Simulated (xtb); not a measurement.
xtb input (GFN2-xTB):

```bash
xtb mol.xyz --gfn 2 --ohess tight --chrg 1 --uhf 0
```
mol.xyz:
```
3

B      1.15801530    -0.04590373     0.05530873
N     -0.05309563     0.03628870    -0.01630290
H     -1.09900845     0.05854792    -0.05125007
```

Output:

```
           -------------------------------------------------
          |                Calculation Setup                |
           -------------------------------------------------

           -------------------------------------------------
          |                 G F N 2 - x T B                 |
           -------------------------------------------------

        Reference                      10.1021/acs.jctc.8b01176
      * Hamiltonian:
        H0-scaling (s, p, d)           1.850000    2.230000    2.230000
        zeta-weighting                 0.500000
      * Dispersion:
        s8                             2.700000
        a1                             0.520000
        a2                             5.000000
        s9                             5.000000
      * Repulsion:
        kExp                           1.500000    1.000000
        rExp                           1.000000
      * Coulomb:
        alpha                          2.000000
        third order                    shell-resolved
        anisotropic                    true
        a3                             3.000000
        a5                             4.000000
        cn-shift                       1.200000
        cn-exp                         4.000000
        max-rad                        5.000000

          ...................................................
          :                      SETUP                      :
          :.................................................:
          :  # basis functions                   9          :
          :  # atomic orbitals                   9          :
          :  # shells                            5          :
          :  # electrons                         8          :
          :  max. iterations                   250          :
          :  Hamiltonian                  GFN2-xTB          :
          :  restarted?                      false          :
          :  GBSA solvation                  false          :
          :  PC potential                    false          :
          :  electronic temp.          300.0000000     K    :
          :  accuracy                    1.0000000          :
          :  -> integral cutoff          0.2500000E+02      :
          :  -> integral neglect         0.1000000E-07      :
          :  -> SCF convergence          0.1000000E-05 Eh   :
          :  -> wf. convergence          0.1000000E-03 e    :
          :  Broyden damping             0.4000000          :
          :  net charge                          1          :
          :  unpaired electrons                  0          :
          ...................................................

 iter      E             dE          RMSdq      gap      omega  full diag
   1     -3.9340803 -0.393408E+01  0.181E+01    2.28       0.0  T
   2     -3.8255389  0.108541E+00  0.101E+01    4.90       1.0  T
   3     -3.9897694 -0.164230E+00  0.818E+00    1.47       1.0  T
   4     -4.1243028 -0.134533E+00  0.249E+00    2.39       1.0  T
   5     -4.1241337  0.169182E-03  0.150E+00    1.94       1.0  T
   6     -4.1310214 -0.688773E-02  0.626E-01    2.35       1.0  T
[...]
 q only:        0.477       0.009       0.015
   full:        1.630      -0.046       0.070       4.149
molecular quadrupole (traceless):
                xx          xy          yy          xz          yz          zz
 q only:        4.718      -0.311      -2.359       0.332      -0.015      -2.359
  q+dip:       11.704      -0.750      -5.855       0.818      -0.035      -5.850
   full:       10.423      -0.660      -5.214       0.726      -0.031      -5.209

           -------------------------------------------------
          |                Geometry Summary                 |
Molecule has the following symmetry elements: (Cinf) (sigma)
It seems to be the Cinfv point group
           -------------------------------------------------

      molecular mass/u    :       25.8256720
   center of mass at/Å    :        0.4062346      -0.0026788       0.0151573
  moments of inertia/u·Å² :        0.1013496E-08   0.1143693E+02   0.1143693E+02
rotational constants/cm⁻¹ :        0.1663316E+11   0.1473964E+01   0.1473964E+01

 * 1 selected distances

     #   Z          #   Z                                           value/Å
     1   5 B        2   7 N                                       1.2209403 (max)

 * 1 distinct bonds (by element types)

   Z      Z             #   av. dist./Å        max./Å        min./Å
   5 B    7 N           1     1.2209403     1.2209403     1.2209403

           -------------------------------------------------
          |               Frequency Printout                |
           -------------------------------------------------
 vibrational frequencies (cm⁻¹)
eigval :        0.00     0.00     0.00     0.00     0.00   492.25
eigval :      492.25  2154.21  3236.32
 reduced masses (amu)
   1: 12.18   2: 12.18   3: 12.16   4:  9.74   5:  9.74   6:  3.91   7:  3.91   8: 11.19
   9:  2.47
 IR intensities (km·mol⁻¹)
   1: 36.68   2: 36.65   3: 37.72   4: 19.02   5: 18.98   6: 95.46   7: 95.45   8: 20.49
   9:729.28
 Raman intensities (Ä⁴*amu⁻¹)
   1:  0.00   2:  0.00   3:  0.00   4:  0.00   5:  0.00   6:  0.00   7:  0.00   8:  0.00
   9:  0.00
 output can be read by thermo (or use thermo option).
 writing <g98.out> molden fake output.
 recommended (thermochemical) frequency scaling factor: 1.0
           -------------------------------------------------
          |             Thermodynamic Functions             |
           -------------------------------------------------

cin symmetry found (for desy threshold:  0.10E+00) used in thermo

          ...................................................
          :                      SETUP                      :
          :.................................................:
          :  # frequencies                           4      :
          :  # imaginary freq.                       0      :
          :  linear?                              true      :
          :  only rotor calc.                    false      :
          :  symmetry                              cin      :
          :  rotational number                       1      :
          :  scaling factor                  1.0000000      :
          :  rotor cutoff                   50.0000000 cm⁻¹ :
          :  imag. cutoff                  -20.0000000 cm⁻¹ :
          :.................................................:

    mode    ω/cm⁻¹     T·S(HO)/kcal·mol⁻¹    T·S(FR)/kcal·mol⁻¹   T·S(vib)
   ------------------------------------------------------------------------
   ------------------------------------------------------------------------

   temp. (K)  partition function   enthalpy   heat capacity  entropy
                                   cal/mol     cal/K/mol   cal/K/mol   J/K/mol
 298.15  VIB   1.22                  288.728      2.541      1.356
         ROT   141.                  592.502      1.987     11.816
         INT   171.                  881.229      4.528     13.172
         TR   0.127E+27             1481.254      4.968     35.666
         TOT                        2362.4833     9.4965    48.8388   204.3415

       T/K    H(0)-H(T)+PV         H(T)/Eh          T*S/Eh         G(T)/Eh
   ------------------------------------------------------------------------
    298.15    0.376486E-02    0.182882E-01    0.232049E-01   -0.491665E-02
   ------------------------------------------------------------------------

         :::::::::::::::::::::::::::::::::::::::::::::::::::::
         ::                  THERMODYNAMIC                  ::
         :::::::::::::::::::::::::::::::::::::::::::::::::::::
         :: total free energy          -4.042129438045 Eh   ::
         ::.................................................::
         :: total energy               -4.037212789309 Eh   ::
         :: zero point energy           0.014523384537 Eh   ::
Note: The following floating-point exceptions are signalling: IEEE_DENORMAL
normal termination of xtb
         :: G(RRHO) w/o ZPVE           -0.019440033272 Eh   ::
         :: G(RRHO) contrib.           -0.004916648735 Eh   ::
         :::::::::::::::::::::::::::::::::::::::::::::::::::::

optimized geometry written to: xtbopt.xyz

           -------------------------------------------------
          | TOTAL ENERGY               -4.037212789309 Eh   |
          | TOTAL ENTHALPY             -4.018924547957 Eh   |
          | TOTAL FREE ENERGY          -4.042129438045 Eh   |
          | GRADIENT NORM               0.000071127427 Eh/α |
          | HOMO-LUMO GAP               2.200668757039 eV   |
           -------------------------------------------------

------------------------------------------------------------------------
------------------------------------------------------------------------
 total:
 SCF:
 ANC optimizer:
 analytical hessian:
```
